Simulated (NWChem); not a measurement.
|  | SMILES | formula | geometry optimised at |
|---|---|---|---|
| A | [CH3][Mg][S]C | C2H6MgS | PBE0/def2-SVP |
| B | C1CCC=1C#N | C5H5N | PBE0/def2-SVP |
| C | CC(C)[TeH] | C3H8Te | PBE0/def2-SVP |
| D | [CH3][In]([SH])[SH] | CH5InS2 | PBE0/def2-SVP |

Problem. Rank by dipole moment, lowest first, as NWChem gives it at N12/def2-SVP; def2 core potentials past Kr. Flexible species stand in one conformer each, which need not be the lowest.

Solution. C (1.31 D), A (1.62 D), D (2.38 D), B (4.21 D)
